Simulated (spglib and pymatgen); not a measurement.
Space group Pnma (No. 62); a = 12.279 Å, b = 4.024 Å, c = 13.162 Å, α = 90.00°, β = 90.00°, γ = 90.00°

| atom | site | symmetry | x | y | z |
|---|---|---|---|---|---|
| Nd | 4c | .m. | 0.2195 | 0.2500 | 0.8655 |
| Nd | 4c | .m. | 0.0428 | 0.2500 | 0.1482 |
| Nd | 4c | .m. | 0.0793 | 0.2500 | 0.6285 |
| S | 4c | .m. | 0.2716 | 0.2500 | 0.1961 |
| S | 4c | .m. | 0.0848 | 0.2500 | 0.3940 |
| S | 4c | .m. | 0.3630 | 0.2500 | 0.4949 |
| N | 4c | .m. | 0.0437 | 0.2500 | 0.7979 |

Question: Do the factor-group analysis of the Γ-point phonons.

Answer: Point group mmm, 28 atoms in the primitive cell, 84 modes. Γ = 14Ag + 7B1g + 14B2g + 7B3g + 7Au + 14B1u + 7B2u + 14B3u. Acoustic: B1u + B2u + B3u. IR active: 13B1u + 6B2u + 13B3u. Raman active: 14Ag + 7B1g + 14B2g + 7B3g. Silent: 7Au. (Labels as in phonopy's character tables, standard setting.)

The structure is the DFT-relaxed one (GGA, GGA+U or r2SCAN) of Materials Project entry mp-554001. By spglib and pymatgen, symprec 0.01 Å.
